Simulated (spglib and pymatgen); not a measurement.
```cif
data_Mo6Sn12
_chemical_formula_sum 'Sn12 Mo6'
_space_group_name_H-M_alt 'P6222'
_space_group_IT_number 180
_space_group_name_Hall 'P 62 2 (0 0 4)'
_cell_length_a 5.51722
_cell_length_b 5.51722
_cell_length_c 14.24826
_cell_angle_alpha 90.000
_cell_angle_beta 90.000
_cell_angle_gamma 120.000
loop_
_atom_site_label
_atom_site_type_symbol
_atom_site_symmetry_multiplicity
_atom_site_Wyckoff_symbol
_atom_site_fract_x
_atom_site_fract_y
_atom_site_fract_z
_atom_site_occupancy
Sn1 Sn 6 f 0.50000 0.50000 0.73017 1
Sn2 Sn 6 j 0.33476 0.16738 0.16667 1
Mo1 Mo 3 a 0.00000 0.00000 0.00000 1
Mo2 Mo 3 c 0.50000 0.00000 0.00000 1
```

Task: What layers does a cut along (101) meet, and what is the surface unit cell?

Result: Surface mesh 5.517 Å × 15.279 Å, angle 100.4°, area 82.91 Å². The stacking repeats (up to a lateral shift) every 4.530 Å. Layers (atoms within 0.1 Å grouped), per mesh:

```
layer  height (Å)    atoms  gap to next (Å)
-----  ----------  -------  ---------------
1            0.00  Sn2 Mo2             0.75
2            0.76    Sn Mo             0.29
3            1.05       Sn             0.47
4            1.51    Mo Sn             0.29
5            1.80       Sn             0.18
6            1.98       Sn             0.58
7            2.56       Sn             0.18
8            2.74       Sn             0.29
9            3.02    Sn Mo             0.47
10           3.49       Sn             0.29
11           3.78    Mo Sn             0.75
```

The structure is the DFT-relaxed one (GGA, GGA+U or r2SCAN) of Materials Project entry mp-30047. (spglib and pymatgen; tolerance 0.01 Å.)
